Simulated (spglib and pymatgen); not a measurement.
Film: Ho5BiPd2, I4/mcm (No. 140), a = b = 7.7546 Å, c = 13.6146 Å, α = β = γ = 90.00°.

Substrate: AlN, P6₃mc (No. 186), a = b = 3.1286 Å, c = 5.0170 Å, α = β = 90.00°, γ = 120.00°; face (100).

**Question.** How well do low-index faces of Ho5BiPd2 match AlN (100)? Give a small common cell within about 3 % in length and 1 % in angle.

**Answer.** Several could match; the one computed here: lattice matching after Zur and McGill, cells up to 250 Å², about 3 % in length and 1 % in angle, strain as put on the film; geometry alone, chemistry at the interface ignored.

```csv
film face,film meshes,substrate meshes,area (Å²),side 1 (Å),side 2 (Å),angle (°),strain 1 (%),strain 2 (%)
(001),4,15,235.4,15.05,15.64,90.0,-3.0,+0.9
(100),none,–,–,–,–,–,–,–
(110),none,–,–,–,–,–,–,–
(101),4,15,235.4,15.05,15.64,90.0,-3.0,-0.2
```

AlN: The structure is the DFT-relaxed one (GGA, GGA+U or r2SCAN) of Materials Project entry mp-661.

Structure: Materials Project mp-1212221, relaxed with DFT. By spglib and pymatgen, symprec 0.01 Å.
